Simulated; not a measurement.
## Cs2KMoF6: the g tensor from first principles

Wanted: g, the zero-field splitting and the hyperfine couplings of Cs2KMoF6.

Calculated with an electronic-structure code; DFT, PBE+U, plane-wave PAW, PAW set soft_2, collinear spin, scalar-relativistic.

### Step 1. Starting point

Symmetry: Fm-3m, No. 225, cubic system. Conventional cell: a = 9.415 Å, b = 9.415 Å, c = 9.415 Å, α = 90.00°, β = 90.00°, γ = 90.00°. Nearest to Cs lie 12 F at 3.34 Å. Nearest to Mo lie 6 F at 2.11 Å. K has 6 F at 2.60 Å nearest. F has 1 Mo at 2.11 Å and 1 K at 2.60 Å and 4 Cs at 3.34 Å nearest. Farther neighbours and most contacts between anions are not listed.

The structure is a relaxed one from the Materials Project, so its cell can be off by a few per cent.

The primitive cell that is run holds one Mo ion, whose images are parallel to it.

### Step 2. Spin density and spin-orbit coupling

One collinear run gives the spin density, also at the nuclei; a second pass then couples the two spin channels by spin-orbit coupling for several directions of the moment, which gives orbital moments and direction energies. U = 3 eV on Mo is meant to offset the tendency of semilocal functionals to spread the spin.

Input file input.yaml:

```yaml
crystal:
  lattice:
    - [0.0, 4.707364, 4.707364]
    - [4.707364, 0.0, 4.707364]
    - [4.707364, 4.707364, 0.0]
  atoms:
    - { symbol: Cs, position: [0.25, 0.25, 0.25] }
    - { symbol: Cs, position: [0.75, 0.75, 0.75] }
    - { symbol: Mo, position: [0.0, 0.0, 0.0], spin: 3.0 }
    - { symbol: K, position: [0.5, 0.5, 0.5] }
    - { symbol: F, position: [0.223861, 0.776139, 0.776139] }
    - { symbol: F, position: [0.223861, 0.776139, 0.223861] }
    - { symbol: F, position: [0.776139, 0.223861, 0.223861] }
    - { symbol: F, position: [0.776139, 0.776139, 0.223861] }
    - { symbol: F, position: [0.223861, 0.223861, 0.776139] }
    - { symbol: F, position: [0.776139, 0.223861, 0.776139] }
magnetization:
  spin_polarized: true
kpoints:
  mp_grid: { grid: [4, 4, 4] }
scf:
  lower_state_search: "off"
  occupations: { method: fermi_dirac, width: 0.01 }
hamiltonian:
  xc: pbe
  hubbard: [{ species: Mo, l: d, u_eff: 3 }]
output:
  efg:
    contact_densities: true
    quadrupole_moments_barn: { Cs: -0.00343, Mo: -0.022, K: 0.0603 }
  forces: true
  eigenstates:
    nscf_kmesh: { grid: [4, 4, 4] }
    top_band: c97
    magnetocrystalline_anisotropy:
      directions:
# [... lines on directions and stored grids left out ...]
```

On the command line:

```console
dft run input.yaml --threads 2 --pin off --max-ram 5120MiB --backend cpu --events-out ev --progress --plain --runs-dir out
```

Numbers of over 12 decimals in the logs are rounded to 6 here.

What it wrote:

```text
[...]
Mo, Cs: output.efg is read without spin–orbit coupling, which moves field gradients at and beside such atoms by some per cent and up to a factor of two; PAW files take it under magnetization.noncollinear and magnetization.spin_orbit
Engine: dft, aarch64-unknown-linux-gnu
Pseudopotentials: kind: paw
Pseudopotential: Cs, paw, valence charge 9, recommended cutoff 420 eV (normal), Cs.paw
Pseudopotential: Mo, paw, valence charge 14, recommended cutoff 420 eV (normal), Mo.paw
Pseudopotential: K, paw, valence charge 9, recommended cutoff 420 eV (normal), K.paw
Pseudopotential: F, paw, valence charge 7, recommended cutoff 420 eV (normal), F.paw
Functional definition: PBE
  parameter kappa = 0.804
  parameter beta = 0.066725
  exchange = pbe_x(kappa = kappa, mu = beta*pi^2/3)
  correlation = pbe_c(beta = beta)
Crystal: 10 atoms, lattice volume = 208.624 Å³
Basis set: ecut = 420 eV, 4015 PW (Γ), exchange–correlation on 90×90×90 points (8 copies of the dense FFT grid, shifted against one another)
Bands: 53, of which v1, the nominal top of the filled ones, is band 42 counted from 1 (41 counted from 0)
Symmetry: 48 space group operations
Space group: Fm-3m (ITA 225), of the structure as read, at distance tolerance 5.9e-5 Å
Magnetic group: BNS 225.116 (UNI 1618), of the structure as read, at distance tolerance 5.9e-5 Å
k-points: 8 of 64
Non-local potential: Cs, projectors of the file, l = 0: 3, l = 1: 2, l = 2: 2, l = 3: 2
Non-local potential: Mo, projectors of the file, l = 0: 3, l = 1: 2, l = 2: 2, l = 3: 1
Non-local potential: K, projectors of the file, l = 0: 3, l = 1: 2, l = 2: 2
Non-local potential: F, projectors of the file, l = 0: 2, l = 1: 2, l = 2: 1
PAW form: soft (Blöchl's): semilocal exchange-correlation on the pseudo side does not see the compensation charge
PAW one-centre angular grid: Cs, 194 points (default); XC on 64 Gauss nodes
PAW one-centre angular grid: Mo, 590 points (default); XC on 64 Gauss nodes
PAW one-centre angular grid: K, 110 points (default); XC on 64 Gauss nodes
PAW one-centre angular grid: F, 110 points (default); XC on 64 Gauss nodes
Initial density: superposition of atomic densities (chi_scale 0.1, normalization cell, long waves kept (reshape's long-wave potential 0.02 eV rms))
Starting moments: Σ|m| = 3 μB on 1 of 10 sites
Initial wavefunctions: pseudopotential atomic-orbital guess
Functional: x = pbe(κ = 0.804, μ = 0.219515), c = pbe(β = 0.066725)
SCF iter   1: F=—  HF=-22701.736527 eV  |F-HF|=—  |Δ(HF+E_count)|=         —  Δρ=6.83e-2 (↑6.83e-2 ↓6.27e-2)  dr2=3.25e1  dr2_m=3.16e-1  M=3.000 μB ∫|m|=3.329 μB  β_m=0.30  ethr=3.10e-3  ⟨swp⟩=10.1  Hψ=4002  notcnv=0
preconditioner: auto → Resta (q_TF=auto, 2.340 Å⁻¹)  ε∞=4.8  [insulator: Δε(μ)=0.309 eV  Ē_g=9.955 eV  σ=0.010 eV  W_gap=1.00  n_scr=58 (ndim 8)  ℏωp=19.4 eV  f_vac=0.000  D(μ)=0.00/eV (n_scr^D=0)  ε∞_Penn≈4.8]
spin=Collinear: Resta preconditioning applied to the charge; magnetization (m = ρ↑ − ρ↓) channel mixes plain (no charge-response kernel on spin).
SCF iter   2: F=—  HF=-22695.411216 eV  |F-HF|=—  |Δ(HF+E_count)|=    6.33e0  Δρ=2.44e-2 (↑2.44e-2 ↓1.87e-2)  dr2=6.35e0  dr2_m=1.73e-1  M=3.000 μB ∫|m|=3.220 μB  β_m=0.30  ethr=3.10e-3  ⟨swp⟩=4.0  Hψ=1904  notcnv=0  defer=76
Mixer restart at iter 2: flushing history
spin-set hold released at iteration 2 (the charge has settled, or the pull on large starting moments outlasts its swing): the magnetisation degrees of freedom join the quasi-Newton model from the next iteration; the mixer history was flushed
SCF iter   3: F=—  HF=-22694.660304 eV  |F-HF|=—  |Δ(HF+E_count)|=   7.51e-1  Δρ=1.67e-2 (↑1.67e-2 ↓1.20e-2)  dr2=3.25e0  dr2_m=9.62e-2  M=3.000 μB ∫|m|=3.192 μB  β_m=0.62  ethr=3.10e-3  ⟨swp⟩=3.4  Hψ=1521  notcnv=0  defer=74
SCF iter   4: F=—  HF=-22693.964960 eV  |F-HF|=—  |Δ(HF+E_count)|=   6.95e-1  Δρ=9.46e-3 (↑8.43e-3 ↓9.46e-3)  dr2=6.20e-1  dr2_m=4.11e-3  M=3.000 μB ∫|m|=3.138 μB  β_m=0.56  ethr=3.10e-3  ⟨swp⟩=4.9  Hψ=1838  notcnv=0  defer=76
SCF iter   5: F=—  HF=-22693.792756 eV  |F-HF|=—  |Δ(HF+E_count)|=   1.72e-1  Δρ=2.48e-3 (↑2.31e-3 ↓2.48e-3)  dr2=5.25e-2  dr2_m=1.03e-3  M=3.000 μB ∫|m|=3.117 μB  β_m=0.78  ethr=7.47e-4  ⟨swp⟩=4.5  Hψ=1584  notcnv=0  defer=77
SCF iter   6: F=—  HF=-22693.798558 eV  |F-HF|=—  |Δ(HF+E_count)|=   5.80e-3  Δρ=7.90e-4 (↑7.90e-4 ↓6.43e-4)  dr2=3.22e-3  dr2_m=4.40e-5  M=3.000 μB ∫|m|=3.108 μB  β_m=0.83  ethr=6.33e-5  ⟨swp⟩=4.6  Hψ=1545  notcnv=0  defer=77
SCF iter   7: F=—  HF=-22693.799028 eV  |F-HF|=—  |Δ(HF+E_count)|=   4.70e-4  Δρ=1.58e-4 (↑1.58e-4 ↓1.53e-4)  dr2=1.58e-4  dr2_m=2.88e-6  M=3.000 μB ∫|m|=3.110 μB  β_m=0.89  ethr=3.88e-6  ⟨swp⟩=4.0  Hψ=1648  notcnv=0  defer=73
SCF iter   8: F=—  HF=-22693.799172 eV  |F-HF|=—  |Δ(HF+E_count)|=   1.43e-4  Δρ=3.94e-5 (↑3.15e-5 ↓3.94e-5)  dr2=1.05e-5  dr2_m=1.98e-7  M=3.000 μB ∫|m|=3.110 μB  β_m=0.95  ethr=1.91e-7  ⟨swp⟩=2.0  Hψ=1340  notcnv=0  defer=73
SCF iter   9: F=—  HF=-22693.799016 eV  |F-HF|=—  |Δ(HF+E_count)|=   1.56e-4  Δρ=6.30e-6 (↑6.30e-6 ↓6.16e-6)  dr2=6.24e-7  dr2_m=5.92e-9  M=3.000 μB ∫|m|=3.110 μB  β_m=0.97  ethr=1.26e-8  ⟨swp⟩=2.2  Hψ=1321  notcnv=0  defer=73
iter 10 met the thresholds in force, and the SCF goes on: an eigenvalue changes by 0.67 meV, over its tolerance of 0.50 meV (output.eigenvalues, Limitations)
SCF iter  10: F=-22693.799017 eV  HF=-22693.799017 eV  |F-HF|=1.02e-8  |Δ(HF+E_count)|=   6.58e-7  Δρ=1.96e-6 (↑1.71e-6 ↓1.96e-6)  dr2=6.28e-8  dr2_m=2.50e-10  M=3.000 μB ∫|m|=3.110 μB  β_m=0.99  ethr=1.20e-10  ⟨swp⟩=17.1  Hψ=6640  notcnv=0
SCF iter  11: F=-22693.799017 eV  HF=-22693.799017 eV  |F-HF|=3.75e-10  |Δ(HF+E_count)|=   2.35e-8  Δρ=5.15e-7 (↑5.15e-7 ↓4.74e-7)  dr2=3.09e-9  dr2_m=2.60e-11  M=3.000 μB ∫|m|=3.110 μB  ethr=7.56e-11  ⟨swp⟩=5.2  Hψ=4683  notcnv=0
SCF 1 converged in 11 iterations: F = -22693.799017 eV  dr2 = 3.09e-9
  greatest PAW one-centre occupation: 0.998 electrons in one spin orbital (limit 2), on the Mo atom at site 2 (counted from 0), in its partial waves of l = 0
NSCF: frozen V_eff on 8 k-points
Magnetocrystalline anisotropy: 0 of 8 k-points coupled
Magnetocrystalline anisotropy: 8 of 8 k-points coupled
WARN: output.eigenstates.magnetocrystalline_anisotropy: its error can be most of it. The directions' energies differ by 4.10e-8 eV, and taking the induced magnetisation to first order in the spin–orbit coupling leaves an estimated error of 3.84e-6 eV. Compare self-consistent runs with magnetization.spin_orbit
SCF converged after 11 iterations
an eigenvalue changed by more than its tolerance at an iteration that met the thresholds in force, so the SCF went on 1 time: the last check found none over its tolerance
Magnetization: 3.0000 μB (43.0000 up, 40.0000 down)
Absolute magnetization: 3.1191 μB (∫|ρ↑−ρ↓|, with the PAW one-centre terms)
Spin contamination: 0.0084 ħ² per cell (⟨S²⟩ above its minimum at these occupations)
Per-site moments (μB) at R_I (Å): [(0.000733767, 1.376799), (0.000733767, 1.376799), (1.783343, 0.869381), (-0.000605661, 1.072407), (0.026229, 0.869381), (0.026229, 0.869381), (0.026229, 0.869381), (0.026229, 0.869381), (0.026229, 0.869381), (0.026229, 0.869381)]
Free energy (F): -22693.799017 eV
Harris-Foulkes:  -22693.799017 eV  (|F-HF|=3.75e-10)
Internal energy: -22693.799017 eV  (E = F + TS)
E sigma→0 (E₀):  -22693.799017 eV
Fermi energy:    6.579924 eV
[...]
--- Forces (eV/Å), atoms counted from 1 ---
  atom   1  Cs    -0.00000000     0.00000000     0.00000000
  atom   2  Cs     0.00000000     0.00000000    -0.00000000
  atom   3  Mo    -0.00000000    -0.00000000    -0.00000000
  atom   4  K      0.00000000    -0.00000000     0.00000000
  atom   5  F      0.31568393     0.00000000     0.00000000
  atom   6  F     -0.00000000    -0.31568393    -0.00000000
  atom   7  F     -0.31568393     0.00000000     0.00000000
  atom   8  F      0.00000000     0.00000000     0.31568393
  atom   9  F      0.00000000     0.00000000    -0.31568393
  atom  10  F      0.00000000     0.31568393    -0.00000000
  max |Σ_I F_I| component: 2.78e-16 eV/Å
--- PAW observables at the nuclei: V_zz in 10²¹ V/m², potentials from the cell's mean, atoms counted from 1 ---
  atom   1  Cs V_zz =    +0.000000   η = 0.0000   by run symmetry: forbidden   C_q = -0.0000 MHz
            electrostatic potential = -9373.518712 V   contact ρ = 1900598.960866 e/Å³   contact ρ_s (e/Å³): all electrons -0.044860, valence -0.045803
  atom   2  Cs V_zz =    +0.000000   η = 0.0000   by run symmetry: forbidden   C_q = -0.0000 MHz
            electrostatic potential = -9373.518712 V   contact ρ = 1900598.960866 e/Å³   contact ρ_s (e/Å³): all electrons -0.044860, valence -0.045803
  atom   3  Mo V_zz =    +0.000000   η = 0.0000   by run symmetry: forbidden   C_q = -0.0000 MHz
            electrostatic potential = -6346.159135 V   contact ρ = 595233.770507 e/Å³   contact ρ_s (e/Å³): all electrons -6.804416, valence -3.299356
  atom   4  K  V_zz =    -0.000000   η = 0.0000   by run symmetry: forbidden   C_q = -0.0000 MHz
            electrostatic potential = -2066.313567 V   contact ρ = 34766.625111 e/Å³   contact ρ_s (e/Å³): all electrons -0.046023, valence -0.046130
[...]
atom   9  F  V_zz =    +7.392829   η = 0.0000   by run symmetry: allowed
            electrostatic potential = -737.688863 V   contact ρ = 3127.204660 e/Å³   contact ρ_s (e/Å³): all electrons +0.017417, valence +0.061668
  atom  10  F  V_zz =    +7.392829   η = 0.0000   by run symmetry: allowed
            electrostatic potential = -737.688863 V   contact ρ = 3127.204660 e/Å³   contact ρ_s (e/Å³): all electrons +0.017417, valence +0.061668
--- Band table (eV; the first three rows and the last of 16) ---
[...]
Occupation matrices written to <dir>
```

It took 1.9 min on 2 threads of Arm Neoverse V2, shared host; peak memory 0.83 GiB; 3.7 min of CPU time.

The cell carries 3.00 μB, S = 3/2 on each ion. Mo (atom 3) has 6 F at 2.11 Å round it and 1.78 μB in its sphere.

The spin-orbit pass, by direction of the magnetisation (its table summed over the atoms):

```csv
direction,energy (meV),orbital moment (μB),on atom 3 (μB)
[1 0 0],0.0000,-0.0769,-0.0877
[0 1 0],0.0000,-0.0769,-0.0877
[0 0 1],0.0000,-0.0769,-0.0877
[1 1 0],0.0000,-0.0770,-0.0878
[1 0 1],0.0000,-0.0770,-0.0878
[0 1 1],0.0000,-0.0770,-0.0878
[1 1 1],0.0000,-0.0770,-0.0879
```

With g(n) = 2.0023 + L(n)/S, L and S summed over the cell's ions (S = 3/2), fitted to a symmetric tensor and averaged over the point group, the principal values are:

g = 1.9510, isotropic.

The direction energies per ion, fitted to a tensor and divided by S(S − 1/2), give D = 0.

The pass rescales the exchange-correlation response across the spin axis so that a rigid rotation costs nothing. Here the factor is 1.33, far enough from one to make the direction energies doubtful; g depends on them less.

Contact couplings, A_iso = (4μ₀/3h) μB g_N μN ρ_s(0)/2S, with the ion's S:

```csv
atom,nucleus,atoms with this value,A_iso (MHz)
3,⁹⁵Mo,1,98.2
5,¹⁹F,6,3.6
1,¹³³Cs,2,-1.3
4,³⁹K,1,-0.5
```

The ion's own value rests on core polarisation and comes out too small in this program at this level.

### Step 3. The ladder

No level is known beforehand to be right for these quantities, so the functional, U and numerical settings are varied. All functionals run on PAW datasets made for PBE.

Times are on 2 threads of Arm Neoverse V2, shared host.

```csv
run,mesh,time,moment (μB),g₁,g₂,g₃,D (MHz),A_iso ⁹⁵Mo (MHz),A_iso ¹⁹F (MHz)
PBE+U Mo 3 eV,4×4×4,1.9 min,3.00,1.9510,1.9510,1.9510,0,98.2,3.6
PBE,4×4×4,1.8 min,3.00,1.9537,1.9537,1.9537,0,98.1,7.6
PBE+U Mo 1.5 eV,4×4×4,1.8 min,3.00,1.9525,1.9525,1.9525,0,98.3,5.6
r2SCAN,4×4×4,57 s,3.00,-,-,-,-,123.8,23.0
"PBE+U Mo 3 eV, finer mesh",5×5×5,2 min,3.00,1.9510,1.9510,1.9510,0,98.3,3.6
```

### Step 4. Results

| Item | Value |
| --- | --- |
| spin | S = 3/2 on Mo (as for Mo³⁺ d³), 6 F at 2.11 Å |
| g | 1.9510 (isotropic) |
| D | 0 |
| A_iso on Mo, atom 3 | 98.2 MHz (⁹⁵Mo) |
| A_iso on F, atom 5 | 3.6 MHz (¹⁹F), unsettled: 3.6 to 23.0 over the runs |
| A_iso on Cs, atom 1 | -1.3 MHz (¹³³Cs), unsettled: -2.8 to -1.3 over the runs |
| A_iso on K, atom 4 | -0.5 MHz (³⁹K) |

What this shows: As a paramagnet of local spins, Cs2KMoF6 has S = 3/2 on each ion and g = 1.9510 (isotropic), with D = 0 by symmetry (PBE+U Mo 3 eV); the run puts the contact coupling on Mo at 98 MHz. The shift is negative: in a shell less than half full the orbital moment opposes the spin. The mean g shift is -0.049 at U = 0 eV, -0.050 at U = 1.5 eV and -0.051 at U = 3 eV. The run with finer mesh moves g by 0.0001. Over the levels the principal g values move by up to 0.0026. Orbital moments are counted in the atomic spheres alone. The contact coupling of a d ion comes from core polarisation, which the runs underestimate, at times by more than half, by the functional and perhaps by the program's treatment of the core; the orbital part of the hyperfine coupling isn't included. Contact couplings are scalar-relativistic, without spin-orbit terms, which matters on the heavy nuclei. The parallel pattern is a device, not a claim about the crystal's order. In it the couplings also hold the fields sent by neighbouring ions, which cancel in part in other patterns, so they aren't those of a dilute ion.

[Logs are printed without paths, hosts, clocks, repeated set-up lines and the standing remarks that a program may print on its own settings, such as how far it seeks lower states.]

[Hosts, paths, dates, database ids (printed as entryN), source tags and the programs' standing remarks are cut or masked in the printed files.]

[A later check with an all-electron program, on Mn²⁺ in one crystal, gave about the same coupling, so for Mn the shortfall against experiment is probably not the program's treatment of the core; other ions were not checked so.]
